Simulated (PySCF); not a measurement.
Gas-phase reaction: 3 SiH2F2 + 2 O3 ⇌ 3 SiF2(OH)2

Energies from PySCF (xtb for GFN2), thermal terms from the rigid-rotor harmonic-oscillator model, ideal gas at 1 bar. † marks an energy on the PBE0/def2-TZVP geometry and frequencies; other levels use their own. 6-31G* has spherical d functions here. All species are closed-shell singlets. SiF2(OH)2: computed as isolated molecules; such fragments, hydroxides, amides, oligomers or adducts are transient or little studied in the gas. Strong static correlation: O3.

PBE0/def2-TZVP gives ΔH°(298 K) = -2353 kJ.

What do PBE0/def2-QZVP†, HF/6-31G*, GFN2-xTB give?

PBE0/def2-QZVP†: -2387 kJ; HF/6-31G*: -2580 kJ; GFN2-xTB: -2057 kJ. For scale, ΔH°(298 K) is -2353 kJ at this level, -2433 kJ at ωB97M-V/def2-TZVP†, and runs from -2730 to -2035 kJ over the 20 levels computed († marks an energy on the PBE0/def2-TZVP geometry).
